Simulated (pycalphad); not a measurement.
CALPHAD calculation (pycalphad, COST 507 light-alloy database (1999)), 1 atm. These are 1990s assessments: newer ones move some temperatures and phases. Not assessed as a whole: an extrapolation from subsystems, which can miss ternary compounds. Amounts are mole fractions of atoms.

### Question
Give the equilibrium state of Al-10.54Zn-0.9857Mg-0.6828Cu (wt.%) at 387 °C.

### Answer
FCC_A1, fraction 0.996, with 10.1 Zn, 0.88 Mg, 0.63 Cu wt.%; LAVES_C14, fraction 0.004, with 69.1 Zn, 17.0 Mg, 7.8 Cu wt.%.

### Question
Give the equilibrium state of Al-10.54Zn-0.9857Mg-0.6828Cu (wt.%) at 267 °C.

### Answer
FCC_A1, fraction 0.966, with 6.7 Zn, 0.12 Mg, 0.32 Cu wt.%; LAVES_C14, fraction 0.031, with 77.9 Zn, 16.2 Mg, 3.6 Cu wt.%; ALCU_THETA, fraction 0.003, with no Zn, no Mg, 53.9 Cu wt.%.

Database names, with the compositions (at.%) that they take in these runs: LAVES_C14: Zn 50-66 Mg 33 Al 0-11 Cu 0-6; ALCU_THETA: Al 67 Cu 33. FCC_A1 is fcc. An entry "none" or "no" means that the model of the phase leaves that element out.
